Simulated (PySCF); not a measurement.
Gas-phase reaction: GeI4 → GeI2 + I2

Method: PySCF energies plus ideal-gas RRHO corrections (1 bar). † marks an energy on the PBE0/def2-TZVP geometry and frequencies. All species are closed-shell singlets. I: scalar-relativistic def2 core potential, no spin-orbit coupling. Ge: all electrons, no relativistic terms.

LDA/def2-TZVP† gives ΔH°(298 K) = 207 kJ.

Problem. What do BLYP/def2-TZVP†, PBE0/def2-QZVP†, HF/def2-TZVP† give?

Solution. BLYP/def2-TZVP†: 119 kJ; PBE0/def2-QZVP†: 185 kJ; HF/def2-TZVP†: 180 kJ. For scale, ΔH°(298 K) is 207 kJ at this level, 196 kJ at ωB97M-V/def2-TZVP†, and runs from 95 to 254 kJ over the 17 levels computed.
